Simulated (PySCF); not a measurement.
Gas-phase reaction: 3 H2BNH2 ⇌ BH3 + 2 B + 3 NH3

Computed with PySCF and rigid-rotor harmonic-oscillator thermochemistry at 1 bar. † marks an energy on the PBE0/def2-TZVP geometry and frequencies. MP2 freezes the core. Open shells (unrestricted): B (multiplicity 2); the rest are closed-shell singlets. Spin-orbit splitting is ignored; it lowers the true energy and changes the entropy of B. B3LYP is the form with VWN-RPA correlation. H2BNH2: computed as isolated molecules; such fragments, hydroxides, amides, oligomers or adducts are transient or little studied in the gas. MP2 isn't extrapolated to the basis-set limit.

```tsv
level	ΔH°(298 K), kJ
B3LYP/def2-TZVP†	…
BLYP/def2-TZVP†	1374
MP2/def2-SVP†	…
PBE/def2-TZVP†	1431
PBE0/def2-QZVP†	1406
PBE0/def2-SVP†	…
```

Q: What belongs in the gaps?

A: 
- B3LYP/def2-TZVP†, ΔH°(298 K), kJ: 1389
- MP2/def2-SVP†, ΔH°(298 K), kJ: 1446
- PBE0/def2-SVP†, ΔH°(298 K), kJ: 1488
